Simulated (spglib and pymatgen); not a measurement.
Ca6Sn2NO structure problem

An unreduced description of a crystal follows.

```
Ca6Sn2NO
1.0
    4.87936     4.87936     0.00000
    4.87936     0.00000     4.87936
   -4.87936    -4.87936    -9.75871
Ca N O Sn
6 1 1 2
Direct
  0.74017   0.55509   0.31069
  0.74017   0.05993   0.31069
  0.24501   0.55509   0.31069
  0.74017   0.56477   0.81553
  0.24501   0.05993   0.81553
  0.24501   0.56477   0.81553
  0.49259   0.05993   0.06311
  0.99259   0.05993   0.56311
  0.24259   0.05993   0.31311
  0.74259   0.05993   0.81311
```

Problem. Determine the space group and list the independent atoms.

Solution. Cubic, point group m-3m, Pearson symbol cF40; the primitive cell holds 10 atoms. Sites, in one of the equivalent choices of origin:

Space group Fm-3m (No. 225); a = b = c = 9.759 Å, α = β = γ = 90.00°

```
atom  site  symmetry       x       y       z
----  ----  --------  ------  ------  ------
Ca     24e      4m.m  0.0000  0.0000  0.2524
Sn      8c      -43m  0.2500  0.2500  0.2500
N       4b      m-3m  0.5000  0.5000  0.5000
O       4a      m-3m  0.0000  0.0000  0.0000
```

Structure: Materials Project mp-989584, relaxed with DFT. (spglib and pymatgen; tolerance 0.01 Å.)
